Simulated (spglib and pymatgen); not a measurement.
Space group P4/mmm (No. 123); a = 3.954 Å, b = 3.954 Å, c = 7.913 Å, α = 90.00°, β = 90.00°, γ = 90.00°

| atom | site | symmetry | x | y | z |
|---|---|---|---|---|---|
| Ba | 1b | 4/mmm | 0.0000 | 0.0000 | 0.5000 |
| Pr | 1a | 4/mmm | 0.0000 | 0.0000 | 0.0000 |
| Mn | 2h | 4mm | 0.5000 | 0.5000 | 0.2472 |
| O | 1c | 4/mmm | 0.5000 | 0.5000 | 0.0000 |
| O | 4i | 2mm. | 0.0000 | 0.5000 | 0.2265 |
| O | 1d | 4/mmm | 0.5000 | 0.5000 | 0.5000 |

The cell is strained by +2 % along [111]; perpendicular directions and fractional coordinates are kept.

Question: Give the symmetry of the changed crystal and its independent sites.

Answer: Monoclinic, point group 2/m (order 4, from 16), Pearson symbol mS20. (No energy is implied.) Sites in one of the equivalent settings:

Space group C2/m (No. 12); a = 5.629 Å, b = 5.591 Å, c = 8.019 Å, α = γ = 90.00°, β = 91.07°

```json
[
 {"atom": "Ba", "site": "2c", "symmetry": "2/m", "x": "0.5000", "y": "0.5000", "z": "0.5000"},
 {"atom": "Pr", "site": "2a", "symmetry": "2/m", "x": "0.0000", "y": "0.0000", "z": "0.0000"},
 {"atom": "Mn", "site": "4i", "symmetry": "m", "x": "0.0000", "y": "0.5000", "z": "0.2472"},
 {"atom": "O", "site": "2b", "symmetry": "2/m", "x": "0.0000", "y": "0.5000", "z": "0.0000"},
 {"atom": "O", "site": "8j", "symmetry": "1", "x": "0.2500", "y": "0.2500", "z": "0.2265"},
 {"atom": "O", "site": "2d", "symmetry": "2/m", "x": "0.0000", "y": "0.5000", "z": "0.5000"}
]
```

Coordinates from mp-19274 of the Materials Project (computed, not measured). By spglib and pymatgen, symprec 0.01 Å.
